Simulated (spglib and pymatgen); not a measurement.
Space group P3m1 (No. 156); a = b = 4.7525 Å, c = 7.5901 Å, α = β = 90.00°, γ = 120.00°

```tsv
atom	site	symmetry	x	y	z
Sm	1c	3m.	0.6667	0.3333	0.7242
Sm	1c	3m.	0.6667	0.3333	0.2635
In	1b	3m.	0.3333	0.6667	0.4842
In	1b	3m.	0.3333	0.6667	0.0512
In	1a	3m.	0.0000	0.0000	0.9354
Cu	1a	3m.	0.0000	0.0000	0.5415
```

All In atoms are moved by 0.15 Å along [111], the rest is kept.

Q: Which space group has the crystal after this change?

A: Triclinic, point group 1 (order 1, from 6), Pearson symbol aP6. Sites in one of the equivalent settings:

Space group P1 (No. 1); a = b = 4.7525 Å, c = 7.5901 Å, α = β = 90.00°, γ = 120.00°

```csv
atom,site,symmetry,x,y,z
Sm,1a,1,0.6667,0.3333,0.7242
Sm,1a,1,0.6667,0.3333,0.2635
In,1a,1,0.3501,0.6834,0.5009
In,1a,1,0.3501,0.6834,0.0679
In,1a,1,0.0167,0.0167,0.9522
Cu,1a,1,0.0000,0.0000,0.5415
```

Structure: Materials Project mp-1219253, relaxed with DFT. Worked out with spglib and pymatgen to 0.01 Å.
